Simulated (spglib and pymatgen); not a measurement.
TmMgPd in P-62m

Space group P-62m (No. 189); a = 7.2945 Å, b = 7.2945 Å, c = 4.0684 Å, α = 90.00°, β = 90.00°, γ = 120.00°

```
atom  site  symmetry       x       y       z
----  ----  --------  ------  ------  ------
Tm      3f       m2m  0.0000  0.5889  0.0000
Mg      3g       m2m  0.7545  0.7545  0.5000
Pd      2d      -6..  0.3333  0.6667  0.5000
Pd      1a      -62m  0.0000  0.0000  0.0000
```

Q: List all atoms of the conventional cell.

A: 9 atoms, in fractional coordinates:

| atom | x | y | z |
|---|---|---|---|
| Tm | 0.0000 | 0.5889 | 0.0000 |
| Tm | 0.4111 | 0.4111 | 0.0000 |
| Tm | 0.5889 | 0.0000 | 0.0000 |
| Mg | 0.0000 | 0.2455 | 0.5000 |
| Mg | 0.2455 | 0.0000 | 0.5000 |
| Mg | 0.7545 | 0.7545 | 0.5000 |
| Pd | 0.3333 | 0.6667 | 0.5000 |
| Pd | 0.6667 | 0.3333 | 0.5000 |
| Pd | 0.0000 | 0.0000 | 0.0000 |

Coordinates from mp-1205919 of the Materials Project (computed, not measured). Worked out with spglib and pymatgen to 0.01 Å.
